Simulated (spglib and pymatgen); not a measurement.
Space group R-3m, hexagonal axes (No. 166); a = b = 3.5337 Å, c = 41.7338 Å, α = β = 90.00°, γ = 120.00°

```json
[
 {"atom": "Hg", "site": "3a", "symmetry": "-3m", "x": "0.0000", "y": "0.0000", "z": "0.0000"},
 {"atom": "Pb", "site": "6c", "symmetry": "3m", "x": "0.0000", "y": "0.0000", "z": "0.3969"},
 {"atom": "Pb", "site": "6c", "symmetry": "3m", "x": "0.0000", "y": "0.0000", "z": "0.2008"}
]
```

In the conventional cell, repeated periodically, the Pb atom at (0.0000, 0.0000, 0.3969) of the first cell is replaced by Sc; no atom relaxes.

Q: What space group results, and how do the sites split?

A: Trigonal, point group 3m (order 6, from 12), Pearson symbol hP15. (No energy is implied.) Sites in one of the equivalent settings:

Space group P3m1 (No. 156); a = 3.5337 Å, b = 3.5337 Å, c = 41.7338 Å, α = 90.00°, β = 90.00°, γ = 120.00°

| atom | site | symmetry | x | y | z |
|---|---|---|---|---|---|
| Hg | 1a | 3m. | 0.0000 | 0.0000 | 0.0000 |
| Pb | 1c | 3m. | 0.6667 | 0.3333 | 0.9365 |
| Pb | 1c | 3m. | 0.6667 | 0.3333 | 0.7302 |
| Pb | 1b | 3m. | 0.3333 | 0.6667 | 0.8675 |
| Pb | 1a | 3m. | 0.0000 | 0.0000 | 0.7992 |
| Hg | 1c | 3m. | 0.6667 | 0.3333 | 0.3333 |
| Pb | 1b | 3m. | 0.3333 | 0.6667 | 0.2698 |
| Pb | 1b | 3m. | 0.3333 | 0.6667 | 0.0635 |
| Pb | 1a | 3m. | 0.0000 | 0.0000 | 0.2008 |
| Pb | 1c | 3m. | 0.6667 | 0.3333 | 0.1325 |
| Hg | 1b | 3m. | 0.3333 | 0.6667 | 0.6667 |
| Pb | 1a | 3m. | 0.0000 | 0.0000 | 0.6031 |
| Sc | 1a | 3m. | 0.0000 | 0.0000 | 0.3969 |
| Pb | 1c | 3m. | 0.6667 | 0.3333 | 0.5342 |
| Pb | 1b | 3m. | 0.3333 | 0.6667 | 0.4658 |

Coordinates from mp-1224108 of the Materials Project (computed, not measured). By spglib and pymatgen, symprec 0.01 Å.
